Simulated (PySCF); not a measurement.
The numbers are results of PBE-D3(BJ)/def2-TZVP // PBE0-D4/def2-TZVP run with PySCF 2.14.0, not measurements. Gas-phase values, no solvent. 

Reference species (SMILES): `[SiH3]` (neutral, multiplicity 2).

```
Property        Value
-------------  ------
dipole moment  0.03 D
```

Changed species: `[AlH2]` (radical fragment; the reference has radical fragment).

Q: What does the change do to the dipole moment?

A: the dipole moment increases by 0.36 D, to 0.39 D.
